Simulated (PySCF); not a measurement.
Gas-phase reaction: BrF + HF = HBr + 2 F

Energies from PySCF, thermal terms from the rigid-rotor harmonic-oscillator model, ideal gas at 1 bar. † marks an energy on the PBE0/def2-TZVP geometry and frequencies; other levels use their own. MP2 freezes the core. 6-31G* has spherical d functions here. Open shells (unrestricted): F (multiplicity 2); the rest are closed-shell singlets. Spin-orbit splitting is ignored; it lowers the true energy and changes the entropy of F. Br: all electrons, no relativistic terms. MP2 isn't extrapolated to the basis-set limit.

HF/6-31G* gives ΔH°(298 K) = 122 kJ.

Q: What do HF/def2-TZVP†, M06-2X/def2-TZVP†, MP2/def2-TZVPP† give?

A: HF/def2-TZVP†: 159 kJ; M06-2X/def2-TZVP†: 437 kJ; MP2/def2-TZVPP†: 467 kJ. For scale, ΔH°(298 K) is 122 kJ at this level, 441 kJ at ωB97M-V/def2-TZVP†, and runs from 122 to 604 kJ over the 20 levels computed († marks an energy on the PBE0/def2-TZVP geometry).
